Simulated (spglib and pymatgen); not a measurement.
```yaml
crystal:
  lattice:
    - [3.96075, 0.00000, 0.00000]
    - [0.00000, 3.96075, 0.00000]
    - [0.00000, 0.00000, 3.96075]
  atoms:
    - { symbol: Mn, position: [0.00000, 0.50000, 0.50000] }
    - { symbol: Mn, position: [0.50000, 0.00000, 0.50000] }
    - { symbol: Mn, position: [0.50000, 0.50000, 0.00000] }
    - { symbol: Al, position: [0.00000, 0.00000, 0.00000] }
    - { symbol: C, position: [0.50000, 0.50000, 0.50000] }
```

Problem. Compute the reciprocal basis b1, b2, b3 (a_i·b_j = 2π δ_ij).

Solution. rows in 1/Å:
```
1.5864  0.0000  0.0000
0.0000  1.5864  0.0000
0.0000  0.0000  1.5864
```

Zone volume 3.992 Å⁻³.

Problem. Reduce the Γ-centred 6×6×6 Monkhorst–Pack mesh by symmetry and time reversal: how many points are left?

Solution. 20 of 216.

The structure is the DFT-relaxed one (GGA, GGA+U or r2SCAN) of Materials Project entry mp-4593. Worked out with spglib and pymatgen to 0.01 Å.
